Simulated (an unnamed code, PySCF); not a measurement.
Process, species as SMILES: [CH-]=[SiH2] → C=[SiH-]

Wanted: isomerisation energy (enthalpy at 298 K), in kcal/mol. Set-up: no dispersion term unless named; six Cartesian d functions in 6-31G* and its kin unless marked 5d; non-relativistic; valence correlation only; spin-orbit terms left out; 6-311+G** with 5d, 6d on Na to Ar in the unnamed code. Ab initio and DFT rows: single points at B3LYP-D3(BJ) geometries (unnamed code), with unscaled harmonic terms from B3LYP/6-31G* at its own minima. Anions need diffuse functions, which STO-3G, LANL2DZ, def2-SVP, cc-pVDZ and Pople sets without + lack. The Hartree-Fock reference of [CH-]=[SiH2], C=[SiH-] is unstable towards a lower, spin-broken solution.

| level | program | isomerisation energy (enthalpy at 298 K) (kcal/mol) |
|---|---|---|
| PBE/6-311+G** | unnamed code | -32.8 |
| BP86/def2-SVP | PySCF | -32.6 |
| B3LYP/6-31G* | unnamed code | -36.0 |
| B3LYP/6-31+G* | unnamed code | -34.3 |
| B3LYP/6-311+G** | unnamed code | -33.9 |
| PBE0/6-31G* | unnamed code | -37.1 |
| M06-2X/6-311+G** | PySCF | -36.1 |
| MP2/STO-3G | unnamed code | -48.2 |
| B3PW91/6-31G* (5d) | PySCF | -36.5 |
| PBE0/def2-TZVPD | unnamed code | -33.4 |

No value to compare with is used here. The 9 habitual levels span -48.2 (MP2/STO-3G) to -32.6 kcal/mol (BP86/def2-SVP); PBE0/def2-TZVPD gives -33.4.

The levels are drawn from those run, B3LYP/6-31G* more often than the rest, none by its result; runs whose electronic state is in doubt are left out.
